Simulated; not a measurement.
# Ta2NCl2 MXene monolayer in a perpendicular field

Aim: how the Ta2NCl2 MXene monolayer screens a field along its normal, and what the field does to its bands. A positive field points along +c.

Program: an electronic-structure code. Level of theory: plane-wave DFT, PBE-D3(BJ), built-in PAW (set soft_1); PAW set soft_1. Results are calculated unless marked as measured.

### Step 1. The starting structure

The cell holds 5 atoms: 2 Cl, 2 Ta and 1 N. Cell: a = 3.155 Å, b = 3.155 Å, c = 43.159 Å, α = 90.0°, β = 90.0°, γ = 120.0°. Vacuum lies along c.

### Step 2. Relaxation

The starting cell is a guess, so the in-plane lattice and the atoms are relaxed first, with the slab cut off from its images along the normal.

The input, input.yaml:

```yaml
crystal:
  lattice:
    - [3.15458, 0.0, 0.0]
    - [-1.57729, 2.7319464183, 0.0]
    - [0.0, 0.0, 43.158950228]
  atoms:
    - { symbol: Cl, position: [0.3333333333, 0.6666666667, 0.4298065616] }
    - { symbol: Ta, position: [0.6666666667, 0.3333333333, 0.4711597892], spin: 1.0 }
    - { symbol: "N", position: [0.0, 0.0, 0.5] }
    - { symbol: Ta, position: [0.3333333333, 0.6666666667, 0.5288402108], spin: 1.0 }
    - { symbol: Cl, position: [0.6666666667, 0.3333333333, 0.5701934384] }
  periodic: [true, true, false]
magnetization:
  spin_polarized: true
kpoints:
  mp_grid: { grid: [12, 12, 1] }
hamiltonian:
  xc: pbe
  dispersion: d3bj
  pseudopotentials: { kind: paw, paw: { folder: soft_1 } }
scf:
  occupations: { method: fermi_dirac, width: 0.05 }
  convergence: { dr2_threshold: 1.0e-09 }
relax:
  f_tol: 0.004
  max_steps: 90
  cell: {}
output:
  write_potential: true
  write_density: true
  volumetric_format: npy
```

The run is started by

```console
> dft run input.yaml --threads 2 --pin off --max-ram 3072MiB --backend cpu --events-out ev --progress --plain --runs-dir out
```

Numbers of over 12 decimals in the logs are rounded to 6 here.

What it wrote:

```text
Warning: relax.cell: scf.convergence.dr2_threshold = 1e-9 eV is looser than the 1.93881200483e-10 eV advised for a relaxation that steers and ends on the stress (1e-10 eV for each atom of the cell: 5, times the square of relax.cell.stress_2d_tol = 0.05 N/m over 16.1 Å (the atoms' height at the walk's start and 5 Å past either face), 3.114e-2 GPa, over a crystal's default 0.05). What an SCF threshold leaves in a stress goes as its square root, and in the free energy as the threshold itself, and one threshold admits the most on a small cell: [figures from the program's tests cut] Set scf.convergence.dr2_threshold to 1.93881200483e-10 eV or tighter. [rest of the remark cut]
Engine: dft, aarch64-unknown-linux-gnu
Pseudopotentials: kind: paw
Pseudopotential: Cl, paw, valence charge 7, recommended cutoff 420 eV (normal), soft_1/Cl.paw
Pseudopotential: Ta, paw, valence charge 13, recommended cutoff 420 eV (normal), soft_1/Ta.paw
Pseudopotential: N, paw, valence charge 5, recommended cutoff 420 eV (normal), soft_1/N.paw
Functional definition: PBE
  parameter kappa = 0.804
  parameter beta = 0.066725
  exchange = pbe_x(kappa = kappa, mu = beta*pi^2/3)
  correlation = pbe_c(beta = beta)
Crystal: 5 atoms, lattice volume = 371.950 Å³
Basis set: ecut = 420 eV, 7177 PW (Γ), exchange–correlation on 48×48×600 points (8 copies of the dense FFT grid, shifted against one another)
Bands: 29, of which v1, the nominal top of the filled ones, is band 23 counted from 1 (22 counted from 0)
Symmetry: 12 space group operations
Space group: P-3m1 (ITA 164), of the structure as read, at distance tolerance 7.2e-5 Å
Magnetic group: BNS 164.85 (UNI 1315), of the structure as read, at distance tolerance 7.2e-5 Å
k-points: 19 of 144
Non-local potential: Cl, projectors of the file, l = 0: 2, l = 1: 2, l = 2: 1
Non-local potential: Ta, projectors of the file, l = 0: 3, l = 1: 2, l = 2: 2, l = 3: 1
Non-local potential: N, projectors of the file, l = 0: 2, l = 1: 2, l = 2: 1
PAW form: soft (Blöchl's): semilocal exchange-correlation on the pseudo side does not see the compensation charge
PAW one-centre angular grid: Cl, 110 points (default); XC on 64 Gauss nodes
PAW one-centre angular grid: Ta, 590 points (default); XC on 64 Gauss nodes
PAW one-centre angular grid: N, 110 points (default); XC on 64 Gauss nodes
Initial density: superposition of atomic densities (neutral atoms: chi_scale 0, normalization atom)
Starting moments: Σ|m| = 2 μB on 2 of 5 sites
Initial wavefunctions: pseudopotential atomic-orbital guess
Functional: x = pbe(κ = 0.804, μ = 0.219515), c = pbe(β = 0.066725)
SCF iter   1: F=—  HF=-22417.081616 eV  |F-HF|=—  |Δ(HF+E_count)|=         —  Δρ=2.31e-2 (↑2.31e-2 ↓2.02e-2)  dr2=1.31e1  dr2_m=9.75e-2  M=0.968 μB ∫|m|=1.023 μB  β_m=0.30  ethr=3.10e-3  ⟨swp⟩=17.1  Hψ=9317  notcnv=0
Mixer restart at iter 1: flushing history
preconditioner: auto → LDOS  [metal: Δε(μ)=0.007 eV  Ē_g=10.513 eV  σ=0.050 eV  W_gap=0.04  n_scr=26 (ndim 8)  ℏωp=10.4 eV  f_vac=0.775  D(μ)=3.38/eV (n_scr^D=16)]
spin=Collinear: LDOS preconditioning applied to the charge; magnetization (m = ρ↑ − ρ↓) channel mixes plain (no charge-response kernel on spin).
SCF iter   2: F=—  HF=-22416.117010 eV  |F-HF|=—  |Δ(HF+E_count)|=   9.65e-1  Δρ=1.83e-2 (↑1.83e-2 ↓1.63e-2)  dr2=8.37e0  dr2_m=6.08e-2  M=0.848 μB ∫|m|=0.892 μB  β_m=0.65  ethr=3.10e-3  ⟨swp⟩=3.2  Hψ=1889  notcnv=0  defer=29
SCF iter   3: F=—  HF=-22414.716114 eV  |F-HF|=—  |Δ(HF+E_count)|=    1.40e0  Δρ=3.31e-3 (↑3.31e-3 ↓3.24e-3)  dr2=1.13e-1  dr2_m=3.25e-3  M=0.359 μB ∫|m|=0.365 μB  β_m=0.72  ethr=3.10e-3  ⟨swp⟩=5.3  Hψ=3047  notcnv=0  defer=33
SCF iter   4: F=—  HF=-22414.730807 eV  |F-HF|=—  |Δ(HF+E_count)|=         —  Δρ=1.54e-3 (↑1.52e-3 ↓1.54e-3)  dr2=1.36e-2  dr2_m=6.49e-3  M=0.171 μB ∫|m|=0.177 μB  β_m=0.72  ethr=2.52e-4  ⟨swp⟩=5.0  Hψ=3404  notcnv=0  defer=25
SCF iter   5: F=—  HF=-22414.732894 eV  |F-HF|=—  |Δ(HF+E_count)|=   2.09e-3  Δρ=7.96e-4 (↑6.39e-4 ↓7.96e-4)  dr2=1.08e-3  dr2_m=1.54e-3  M=0.097 μB ∫|m|=0.100 μB  β_m=0.86  ethr=3.03e-5  ⟨swp⟩=3.4  Hψ=2442  notcnv=0  defer=25
SCF iter   6: F=—  HF=-22414.734479 eV  |F-HF|=—  |Δ(HF+E_count)|=   1.59e-3  Δρ=2.33e-4 (↑2.33e-4 ↓1.98e-4)  dr2=3.20e-4  dr2_m=1.00e-4  M=0.027 μB ∫|m|=0.028 μB  β_m=0.79  ethr=2.41e-6  ⟨swp⟩=3.5  Hψ=2698  notcnv=0  defer=25
SCF iter   7: F=—  HF=-22414.734475 eV  |F-HF|=—  |Δ(HF+E_count)|=   3.76e-6  Δρ=7.61e-5 (↑7.61e-5 ↓6.25e-5)  dr2=1.39e-5  dr2_m=1.45e-5  M=0.011 μB ∫|m|=0.012 μB  β_m=0.89  ethr=7.11e-7  ⟨swp⟩=3.3  Hψ=2420  notcnv=0  defer=25
SCF iter   8: F=—  HF=-22414.734518 eV  |F-HF|=—  |Δ(HF+E_count)|=   4.26e-5  Δρ=1.99e-5 (↑1.99e-5 ↓1.58e-5)  dr2=5.10e-6  dr2_m=3.35e-7  M=0.001 μB ∫|m|=0.002 μB  β_m=0.85  ethr=3.08e-8  ⟨swp⟩=3.5  Hψ=2721  notcnv=0  defer=25
SCF iter   9: F=—  HF=-22414.734518 eV  |F-HF|=—  |Δ(HF+E_count)|=   6.18e-8  Δρ=4.75e-6 (↑4.75e-6 ↓4.47e-6)  dr2=2.63e-7  dr2_m=1.09e-8  M=0.000 μB ∫|m|=0.000 μB  β_m=0.80  ethr=1.13e-8  ⟨swp⟩=2.9  Hψ=2247  notcnv=0  defer=25
SCF iter  10: F=—  HF=-22414.734519 eV  |F-HF|=—  |Δ(HF+E_count)|=   5.73e-7  Δρ=1.00e-6 (↑1.00e-6 ↓8.06e-7)  dr2=7.59e-9  dr2_m=7.16e-10  M=0.000 μB ∫|m|=0.000 μB  β_m=0.87  ethr=5.84e-10  ⟨swp⟩=3.5  Hψ=2671  notcnv=0  defer=25
SCF iter  11: F=—  HF=-22414.734519 eV  |F-HF|=—  |Δ(HF+E_count)|=   9.25e-8  Δρ=2.56e-7 (↑2.56e-7 ↓2.40e-7)  dr2=1.02e-9  dr2_m=4.15e-11  M=-0.000 μB ∫|m|=0.000 μB  β_m=0.81  ethr=1.69e-11  ⟨swp⟩=4.0  Hψ=2792  notcnv=0  defer=25
SCF iter  12: F=-22414.734519 eV  HF=-22414.734519 eV  |F-HF|=2.60e-9  |Δ(HF+E_count)|=   6.38e-9  Δρ=7.71e-8 (↑6.41e-8 ↓7.71e-8)  dr2=1.17e-11  dr2_m=1.07e-11  M=0.000 μB ∫|m|=0.000 μB  ethr=2.22e-12  ⟨swp⟩=9.1  Hψ=9405  notcnv=0
WARN: the starting moments were not kept: the SCF closed with an absolute magnetisation of 6.1e-6 μB, where they sum to 2 μB in size (2 sites). That is at most 0.1 of that sum. Measured as dr2_m measures the in/out step, that magnetisation stands 3.7e-12 eV from none, at or under the dr2_threshold of 1.0e-9 eV: it is no larger than a step whose dr2_m would equal this threshold. The system may hold no moment; this SCF [...]
SCF 1 converged in 12 iterations: F = -22414.734519 eV  dr2 = 1.17e-11
  greatest PAW one-centre occupation: 0.999 electrons in one spin orbital (limit 2), on the Ta atom at site 3 (counted from 0), in its partial waves of l = 0
[...]
SCF iter  10: F=-22414.855502 eV  HF=-22414.855502 eV  |F-HF|=1.37e-9  |Δ(HF+E_count)|=   3.16e-9  Δρ=6.66e-8 (↑6.66e-8 ↓5.54e-8)  dr2=2.65e-11  dr2_m=5.78e-12  M=0.000 μB ∫|m|=0.000 μB  ethr=1.00e-12  ⟨swp⟩=9.4  Hψ=8481  notcnv=0
the starting moments were not kept: the SCF closed with an absolute magnetisation of 4.9e-6 μB, where they sum to 2 μB in size (2 sites). That is at most 0.1 of that sum. Measured as dr2_m measures the in/out step, that magnetisation stands 2.1e-12 eV from none, at or under the dr2_threshold of 1.0e-9 eV: it is no larger than a step whose dr2_m would equal this threshold.
SCF 3 converged in 10 iterations: F = -22414.855502 eV  dr2 = 2.65e-11
relax step   3: F+E_penalty+E_count = -22414.85550184 eV  Δ(F+E_penalty+E_count) = -2.467e-2 eV  max|allowed force component| = 5.074e-1 eV/Å  Δτ_max = 0.0740 Å  P = +2.373 N/m  Ω = 342.303 Å³  energy of the carried Pulay correction = +3.674e-3 eV  fix = [c, alpha, beta]  reactions: c +0.000 N/m  (10 SCF iters, accepted)
[...]
relax step   4: F+E_penalty+E_count = -22414.87304840 eV  Δ(F+E_penalty+E_count) = -1.755e-2 eV  max|allowed force component| = 7.618e-2 eV/Å  Δτ_max = 0.0248 Å  P = +0.266 N/m  Ω = 346.400 Å³  energy of the carried Pulay correction = +3.148e-3 eV  fix = [c, alpha, beta]  reactions: c +0.000 N/m  (8 SCF iters, accepted)
[...]
relax step   5: F+E_penalty+E_count = -22414.87334830 eV  Δ(F+E_penalty+E_count) = -2.999e-4 eV  max|allowed force component| = 2.329e-3 eV/Å  Δτ_max = 0.0029 Å  P = +0.024 N/m  Ω = 346.701 Å³  energy of the carried Pulay correction = +3.110e-3 eV  fix = [c, alpha, beta]  reactions: c +0.000 N/m  (7 SCF iters, accepted)
Initial wavefunctions: pseudopotential atomic-orbital guess (no wavefunctions were taken with the density)
iter 1 solved again at ethr=5.72e-7 eV; its pass at ethr=3.10e-3 eV (dr2=2.58e-4 eV) is discarded
SCF iter   1: F=—  HF=-22414.871304 eV  |F-HF|=—  |Δ(HF+E_count)|=         —  Δρ=3.46e-5 (↑3.46e-5 ↓3.46e-5)  dr2=2.17e-6  dr2_m=8.48e-12  M=-0.000 μB ∫|m|=0.000 μB  β_m=0.65  ethr=5.72e-7  ⟨swp⟩=7.1  Hψ=15246  notcnv=0
preconditioner: auto → LDOS  [metal: Δε(μ)=0.086 eV  Ē_g=10.060 eV  σ=0.050 eV  W_gap=0.40  n_scr=24 (ndim 8)  ℏωp=10.7 eV  f_vac=0.769  D(μ)=1.84/eV (n_scr^D=12)]
spin=Collinear: LDOS preconditioning applied to the charge; magnetization (m = ρ↑ − ρ↓) channel mixes plain (no charge-response kernel on spin).
SCF iter   2: F=—  HF=-22414.871272 eV  |F-HF|=—  |Δ(HF+E_count)|=   3.12e-5  Δρ=1.21e-5 (↑1.21e-5 ↓1.21e-5)  dr2=3.03e-7  dr2_m=2.69e-12  M=-0.000 μB ∫|m|=0.000 μB  β_m=0.59  ethr=4.82e-9  ⟨swp⟩=4.0  Hψ=3112  notcnv=0
SCF iter   3: F=—  HF=-22414.871273 eV  |F-HF|=—  |Δ(HF+E_count)|=   8.77e-7  Δρ=2.85e-6 (↑2.84e-6 ↓2.85e-6)  dr2=2.69e-8  dr2_m=6.66e-13  M=-0.000 μB ∫|m|=0.000 μB  β_m=0.67  ethr=6.74e-10  ⟨swp⟩=3.5  Hψ=2413  notcnv=0
SCF iter   4: F=—  HF=-22414.871273 eV  |F-HF|=—  |Δ(HF+E_count)|=   2.77e-8  Δρ=5.55e-7 (↑5.49e-7 ↓5.55e-7)  dr2=3.23e-9  dr2_m=1.31e-13  M=-0.000 μB ∫|m|=0.000 μB  β_m=0.62  ethr=5.98e-11  ⟨swp⟩=3.7  Hψ=2646  notcnv=0
SCF iter   5: F=-22414.871273 eV  HF=-22414.871273 eV  |F-HF|=2.57e-8  |Δ(HF+E_count)|=   1.92e-8  Δρ=1.54e-7 (↑1.52e-7 ↓1.54e-7)  dr2=2.36e-10  dr2_m=4.07e-14  M=-0.000 μB ∫|m|=0.000 μB  ethr=2.22e-12  ⟨swp⟩=15.2  Hψ=11136  notcnv=0
the starting moments were not kept: the SCF closed with an absolute magnetisation of 2.8e-7 μB, where they sum to 2 μB in size (2 sites). That is at most 0.1 of that sum. Measured as dr2_m measures the in/out step, that magnetisation stands 1.1e-14 eV from none, at or under the dr2_threshold of 1.0e-9 eV: it is no larger than a step whose dr2_m would equal this threshold.
SCF 6 converged in 5 iterations: F = -22414.871273 eV  dr2 = 2.36e-10
relax step   6: F+E_penalty+E_count = -22414.87127329 eV  Δ(F+E_penalty+E_count) = +2.075e-3 eV  max|allowed force component| = 2.433e-3 eV/Å  Δτ_max = 0.0000 Å  P = -0.025 N/m  Ω = 346.701 Å³  fix = [c, alpha, beta]  reactions: c -0.000 N/m  stress off target by 2.53e-2 N/m on what of the cell is left free  SCF on the basis re-selected at this cell (its energy is not comparable with the rows above)  (5 SCF iters)
basis re-selected at this cell: Δ(F+E_penalty+E_count) = +2.075e-3 eV, ΔP = -0.050 N/m vs the last step (what re-selecting the basis moved, of the pressure what is left beyond the Pulay correction that the steps carried, after the strain that the cell walked since its last selection, with what the two solves' SCF thresholds leave and, on support functions, any second-order correction that the steps lacked; it is no m [...]
SCF converged after 5 iterations
Magnetization: -0.0000 μB (22.5000 up, 22.5000 down)
Absolute magnetization: 0.0000 μB (∫|ρ↑−ρ↓|, with the PAW one-centre terms)
Spin contamination: 0.0000 ħ² per cell (⟨S²⟩ above its minimum at these occupations)
Per-site moments (μB) at R_I (Å): [(-9.503371717294e-9, 1.051903), (-1.4124445898431996e-8, 0.915740), (7.55622767186423e-8, 0.915740), (-1.4124445915224007e-8, 0.915740), (-9.503371658635694e-9, 1.051903)]
Free energy (F): -22414.871273 eV
Harris-Foulkes:  -22414.871273 eV  (|F-HF|=2.57e-8)
Internal energy: -22414.855552 eV  (E = F + TS)
E sigma→0 (E₀):  -22414.863413 eV
Entropy (-TS):   -0.015721 eV (-3.144 meV/atom)
Fermi energy:    -3.583590 eV
--- Per-component energies (eV) ---
  E_band       = -1095.317167
  E_kinetic    = 1228.741982
  E_local      = -192137.358173  (includes V_loc(G=0)·N_el)
  E_nonlocal   = 75.394875
  E_hartree    = 95374.511576
  E_xc         = -919.256906
  E_vxc        = -779.174218  (∫ρ·V_xc dr)
  E_paw        = -18055.605038  (= ΣΔE_a)
  E_vpaw       = -231.946965  (= ΣTr[D̂ρ^β])
  E_aug_tail   = 0.001250  (compensation charges beyond the density's cutoff)
  E_ewald      = 92020.400863
  E_disp       = -1.685981  (pairwise vdW)
  E_smearing   = -0.015721  (= −TS)
  E_closure    = 0.000000  (closes the sum)
  Σ components = -22414.871273   (vs F -22414.871273, Δ=0.00e0)
--- Forces (eV/Å), atoms counted from 1 ---
  atom   1  Cl     0.00000000    -0.00000000    -0.00126032
  atom   2  Ta    -0.00000000     0.00000000    -0.00243287
  atom   3  N      0.00000000     0.00000000     0.00000000
  atom   4  Ta     0.00000000     0.00000000     0.00243287
  atom   5  Cl    -0.00000000     0.00000000     0.00126032
  max |Σ_I F_I| component: 4.34e-19 eV/Å
--- 2D stress c σ (N/m, compression-positive) ---
       -0.025343       0.000000      -0.000000
        0.000000      -0.025343      -0.000000
       -0.000000      -0.000000      -0.000000
  P = ½ c Tr σ = -0.0253 N/m
--- Band table (eV; the first three rows and the last of 38) ---
  k-point 0 ↑: bands = [... 19 lower, -6.8959, -6.5265, -4.3444, -4.3444, -3.7227, -2.8054, -2.8054, -2.3580, ... 2 higher]
  k-point 1 ↑: bands = [... 19 lower, -7.0658, -6.3521, -4.7369, -4.1616, -3.5302, -3.0494, -2.7158, -2.2092, ... 2 higher]
  k-point 2 ↑: bands = [... 19 lower, -7.4018, -6.1788, -5.1726, -3.6294, -3.5181, -3.4201, -2.4784, -1.8342, ... 2 higher]
  k-point 18 ↓: bands = [... 19 lower, -9.8663, -4.4087, -3.6158, -3.6158, -3.4694, -1.5112, -1.5112, -0.2212, ... 2 higher]
  the weakly bound empty levels are not read free of the cell's end (no_gap_told)
--- Relaxed structure (5 steps of the walk, 5 accepted, 1 SCFs on fresh bases) ---
  F+E_penalty+E_count = -22414.87127329 eV   max|allowed force component| = 2.433e-3 eV/Å   (the final SCF, on the basis selected at the relaxed cell)
  cell:  # Å, volume = 346.7007 Å³
    - [3.045626, 0, 0]
    - [-1.522813, 2.637590, 0]
    - [0, 0, 43.158950228]
  atoms:
    - { symbol: Cl, position: [0.333333, 0.666667, 0.425810] }
    - { symbol: Ta, position: [0.666667, 0.333333, 0.468602] }
    - { symbol: N, position: [0, 0, 0.500000] }
    - { symbol: Ta, position: [0.333333, 0.666667, 0.531398] }
    - { symbol: Cl, position: [0.666667, 0.333333, 0.574190] }
```

It took 76 s on 2 threads of Arm Neoverse V2, shared host; peak memory 0.8 GiB.

Step by step:

```tsv
step	energy less that of the first step (eV)	largest force component (eV/Å)	volume (Å³)
1	0.0000	0.3974	371.95
2	-0.0963	0.7270	353.44
3	-0.1210	0.5074	342.30
4	-0.1385	0.0762	346.40
5	-0.1388	0.0023	346.70
6*	-0.1368	0.0024	346.70
```

Relaxation steps marked * repeat the geometry before them on a plane-wave basis chosen anew for their cell, so energy and pressure can jump there.

Forces are held to the 12 operations that the run works with; a distortion that breaks them can't arise in this run.

```tsv
cell as run	before	after	change
a (Å)	3.155	3.046	-3.5 %
b (Å)	3.155	3.046	-3.5 %
```

The atoms that moved most (Å, along periodic axes as changes of fractional coordinates times the final cell, across vacuum about the mean position):

```tsv
atom	dx	dy	dz	length
Cl1	0.000	0.000	-0.173	0.173
Cl5	0.000	0.000	0.173	0.173
Ta2	0.000	0.000	-0.110	0.110
Ta4	0.000	0.000	0.110	0.110
```

The relaxed structure:

```cif
data_structure
_symmetry_space_group_name_H-M 'P 1'
_symmetry_Int_Tables_number 1
_cell_length_a 3.0456
_cell_length_b 3.0456
_cell_length_c 43.1590
_cell_angle_alpha 90.000
_cell_angle_beta 90.000
_cell_angle_gamma 120.000
_cell_volume 346.70
loop_
_atom_site_label
_atom_site_type_symbol
_atom_site_fract_x
_atom_site_fract_y
_atom_site_fract_z
_atom_site_occupancy
Cl1 Cl 0.33333 0.66667 0.42581 1
Ta2 Ta 0.66667 0.33333 0.46860 1
N3 N 0.00000 0.00000 0.50000 1
Ta4 Ta 0.33333 0.66667 0.53140 1
Cl5 Cl 0.66667 0.33333 0.57419 1
```

This step gave:

```yaml
energy_at_zero_smearing: -22414.8634 eV
```

The lattice constant a goes from 3.155 to 3.046 Å.

(Continued in part 2 of 2.)

[Logs are printed without paths, hosts, clocks, repeated set-up lines and the standing remarks that a program may print on its own settings, such as how far it seeks lower states.]

[Hosts, paths, dates, database ids (printed as entryN), source tags and the programs' standing remarks are cut or masked in the printed files.]

[Maps of the electrostatic potential energy from the program leave out the sawtooth potential of an applied field or a dipole correction, so their vacuum need not be flat; planar profiles and work functions include it.]
